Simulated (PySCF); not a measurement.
Gas-phase reaction: trisilylamine + 2 SiH + 4 NH → 5 HSiNH2

Energies from PySCF, thermal terms from the rigid-rotor harmonic-oscillator model, ideal gas at 1 bar. † marks an energy on the PBE0/def2-TZVP geometry and frequencies; other levels use their own. 6-31G* has spherical d functions here. Open shells (unrestricted): SiH (multiplicity 2), NH (multiplicity 3); the rest are closed-shell singlets. Spin-orbit splitting is ignored; it lowers the true energy and changes the entropy of SiH. B3LYP is the form with VWN-RPA correlation. HSiNH2: computed as isolated molecules; such fragments, hydroxides, amides, oligomers or adducts are transient or little studied in the gas.

| level | ΔH°(298 K), kJ |
|---|---|
| B3LYP/6-31G* | [?] |
| B3LYP/def2-TZVP† | -1507 |
| PBE/def2-SVP | [?] |
| PBE0/def2-SVP† | -1511 |
| r2SCAN/def2-TZVP† | -1453 |

**Question.** What belongs in the gaps?

**Answer.** 
- B3LYP/6-31G*, ΔH°(298 K), kJ: -1462
- PBE/def2-SVP, ΔH°(298 K), kJ: -1643
